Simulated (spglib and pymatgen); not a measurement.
## ErMg2 in P6₃/mmc

Space group P6₃/mmc (No. 194); a = 5.986 Å, b = 5.986 Å, c = 9.742 Å, α = 90.00°, β = 90.00°, γ = 120.00°

```tsv
atom	site	symmetry	x	y	z
Er	4f	3m.	0.3333	0.6667	0.0656
Mg	6h	mm2	0.3420	0.1710	0.2500
Mg	2a	-3m.	0.0000	0.0000	0.0000
```

All Er atoms are moved by 0.15 Å along [111], the rest is kept.

Question: Give the symmetry of the changed crystal and its independent sites.

Answer: Monoclinic, point group m (order 2, from 24), Pearson symbol mS24. Geometry alone; nothing is said of energy. Sites in one of the equivalent settings:

Space group Cc (No. 9); a = 5.9864 Å, b = 10.3688 Å, c = 9.7421 Å, α = β = γ = 90.00°

```json
[
 {"atom": "Er", "site": "4a", "symmetry": "1", "x": "0.0131", "y": "0.6667", "z": "0.4476"},
 {"atom": "Er", "site": "4a", "symmetry": "1", "x": "0.0131", "y": "0.6667", "z": "0.0787"},
 {"atom": "Mg", "site": "4a", "symmetry": "1", "x": "0.2565", "y": "0.0855", "z": "0.7500"},
 {"atom": "Mg", "site": "4a", "symmetry": "1", "x": "0.2435", "y": "0.4145", "z": "0.2500"},
 {"atom": "Mg", "site": "4a", "symmetry": "1", "x": "0.0000", "y": "0.1710", "z": "0.2500"},
 {"atom": "Mg", "site": "4a", "symmetry": "1", "x": "0.0000", "y": "0.0000", "z": "0.0000"}
]
```

Structure: Materials Project mp-30607, relaxed with DFT. (spglib and pymatgen; tolerance 0.01 Å.)
